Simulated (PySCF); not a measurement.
Gas-phase reaction: 4 GaF3 + O2 ⇌ 2 Ga2O + 6 F2

Method: PySCF energies (xtb for GFN2) plus ideal-gas RRHO corrections (1 bar). † marks an energy on the PBE0/def2-TZVP geometry and frequencies; other levels use their own. Open shells (unrestricted): O2 (multiplicity 3); the rest are closed-shell singlets. GFN2 has no spin-polarisation term. Ga: all electrons, no relativistic terms.

| level | ΔH°(298 K), kJ |
|---|---|
| BLYP/def2-TZVP† | ? |
| GFN2-xTB | ? |
| HF/def2-TZVP† | 3763 |
| PBE/def2-SVP | 3145 |
| PBE0/def2-SVP† | 3336 |
| LDA/def2-TZVP† | ? |

What belongs in the gaps?


- BLYP/def2-TZVP†, ΔH°(298 K), kJ: 3079
- GFN2-xTB, ΔH°(298 K), kJ: 2516
- LDA/def2-TZVP†, ΔH°(298 K), kJ: 3289
